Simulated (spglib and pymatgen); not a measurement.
A powder of LaSe$_{2}$ is tetragonal.

Simulated powder pattern, Cu Kα, λ = 1.54184 Å (kinematic, ideal powder, no thermal factors, no anomalous dispersion; the 18 strongest lines at most, above 1 %, up to 2θ = 90°):

```tsv
2θ (°)	I/Imax (%)
23.41	35
29.91	33
30.85	36
31.67	75
36.49	100
37.64	53
42.81	58
49.36	9.5
53.69	30
57.29	15
58.29	29
62.14	19
68.44	11
70.99	13
71.43	14
74.10	14
74.26	25
84.20	13
```

Problem. Assign Miller indices and find the cell.

Solution. Centring P, a = 4.2250 Å, b = 4.2250 Å, c = 8.6949 Å, α = 90.00°, β = 90.00°, γ = 90.00°. Lines: 23.41° (101), 29.91° (110), 30.85° (003), 31.67° (111), 36.49° (112), 37.64° (103), 42.81° (200), 49.36° (211), 53.69° (203), 57.29° (105), 58.29° (213), 62.14° (220), 68.44° (106), 70.99° (223), 71.43° (311), 74.10° (215), 74.26° (312), 84.20° (216). The structure behind the pattern has space group P4/nmm, origin choice 1 (No. 129); the lines alone need not fix it.

Structure: Materials Project mp-1019091, relaxed with DFT. (spglib and pymatgen; tolerance 0.01 Å.)
